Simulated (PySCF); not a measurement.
Computed Raman spectrum (relative Raman activity) of a molecule C₂H₆O₃Si. Coordinates come from a B3LYP-D3(BJ)/def2-SVP optimisation. The values are those of a single conformer. Level of theory: PySCF with B3LYP-D3(BJ)/def2-SVP. Frequencies are harmonic and unscaled.

ν (cm⁻¹): 220 (vw), 584 (vw), 612 (w), 658 (vw), 754 (w), 780 (w), 840 (w), 911 (w), 939 (w), 993 (w), 1298 (vw), 1437 (w), 1447 (w), 1823 (vw), 2259 (vs), 2313 (s), 3051 (vs), 3129 (s), 3179 (s), 3879 (s) (against the strongest line: vs over 80 %, s over 45 %, m over 15 %, w over 4 %, vw less)

### Question
Which molecule gave these data?
(A) C[Si]1(O)OCO1
(B) C[Si](O)(O)C=O
(C) CC(=O)O[SiH2]O
(D) O=CCO[SiH2]O

### Answer
C, CC(=O)O[SiH2]O
